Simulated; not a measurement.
Related cells compared by their band gap.

Cell A: Si (diamond, Fd-3m), 64 atoms in the cell, the relaxed perfect crystal repeated, atoms not moved again, k-point mesh 2×2×2 on the run's own vectors.

Cell B: a supercell of 64 sites of Si (diamond, Fd-3m) with two empty Si sites amid 4 Si; two times Si off the lattice sites (4 Si at 2.23–2.50 Å); the closest two of these centres are 1.2 Å apart, the farthest 2.4 Å; spin state with r2SCAN: run without spin, k-point mesh 2×2×2.
```
CELL_PARAMETERS angstrom
     10.88740     0.00000     0.00000
      0.00000    10.88740     0.00000
      0.00000     0.00000    10.88740
ATOMIC_POSITIONS crystal
  Si 0.99987 0.99842 0.00013
  Si 0.87190 0.62443 0.12810
  Si 0.00187 0.74936 0.24860
  Si 0.88069 0.87084 0.87315
  Si 0.24531 0.00329 0.24299
  Si 0.13850 0.61672 0.86150
  Si 0.25352 0.74539 0.99339
  Si 0.12685 0.87084 0.11931
  Si 0.00065 0.99870 0.50003
  Si 0.87447 0.62518 0.62394
  Si 0.00661 0.74539 0.74648
  Si 0.87918 0.87773 0.37193
  Si 0.25036 0.99831 0.74964
  Si 0.12681 0.62516 0.37549
  Si 0.25992 0.75281 0.48987
  Si 0.13115 0.87179 0.62179
  Si 0.00310 0.50057 0.99690
  Si 0.87513 0.12658 0.12487
  Si 0.99431 0.25416 0.25185
  Si 0.87313 0.37564 0.87640
  Si 0.25049 0.49984 0.25181
  Si 0.12456 0.12298 0.87544
  Si 0.24693 0.24727 0.00418
  Si 0.12360 0.37564 0.12687
  Si 0.00053 0.49982 0.50106
  Si 0.87435 0.12630 0.62497
  Si 0.99582 0.24727 0.75307
  Si 0.86839 0.37961 0.37852
  Si 0.26384 0.47216 0.73616
  Si 0.11799 0.12171 0.37031
  Si 0.24081 0.23921 0.49792
  Si 0.11823 0.36454 0.62369
  Si 0.49997 0.99870 0.99935
  Si 0.37606 0.62518 0.12553
  Si 0.49869 0.76046 0.24323
  Si 0.37821 0.87179 0.86885
  Si 0.75044 0.00202 0.24956
  Si 0.62451 0.62516 0.87319
  Si 0.75140 0.74936 0.99813
  Si 0.62807 0.87773 0.12082
  Si 0.50062 0.00131 0.49938
  Si 0.44918 0.66348 0.55082
  Si 0.51013 0.75281 0.74008
  Si 0.37292 0.88579 0.36581
  Si 0.75701 0.00329 0.75469
  Si 0.61116 0.65284 0.38884
  Si 0.75677 0.76046 0.50131
  Si 0.63419 0.88579 0.62708
  Si 0.49894 0.49982 0.99947
  Si 0.37503 0.12630 0.12565
  Si 0.49679 0.25321 0.25615
  Si 0.37631 0.36454 0.88177
  Si 0.73650 0.50828 0.26350
  Si 0.62969 0.12171 0.88201
  Si 0.74815 0.25416 0.00569
  Si 0.62148 0.37961 0.13161
  Si 0.42582 0.46152 0.57418
  Si 0.37438 0.12369 0.62562
  Si 0.50208 0.23921 0.75919
  Si 0.36487 0.37219 0.38492
  Si 0.74819 0.49984 0.74951
  Si 0.62464 0.12669 0.37536
  Si 0.74385 0.25321 0.50321
  Si 0.61508 0.37219 0.63513
```

Plane-wave PAW calculations with the program, its default PAW set, cutoff 420 eV, 500 eV for r2SCAN. The structures are at rest with r2SCAN, within the held lattices; other levels are single points on them. Neutral cells; Fermi-Dirac smearing of at most 0.05 eV in the solids, energies taken to zero width. The lattices are those relaxed with r2SCAN, so at other levels the solids can be strained, which adds to the spread. The structures are the rest points that the relaxations reached, not proven lowest. Values are for these cell sizes. A dispersion term ran beside these levels; it doesn't touch the electrons. Gaps are highest filled to lowest empty Kohn-Sham level on the run's k-point mesh, states of defects and surfaces included; edges off the mesh make the true gap smaller, and under 0.08 eV counts as none; a gap is called direct where the least direct separation is within 0.02 eV of it.

Task: What does r2SCAN give for the band gap of each cell (eV)?

Result: 
```tsv
system	r2SCAN
A	0.81
B	0.54
```

With r2SCAN the value of A exceeds that of B by 0.27 eV.

Task: And at the other levels?

Result: 
```json
[
 {"cell": "A", "HSE06": "1.18"},
 {"cell": "B", "HSE06": "0.91"}
]
```

With HSE06 the value of A exceeds that of B by 0.27 eV.
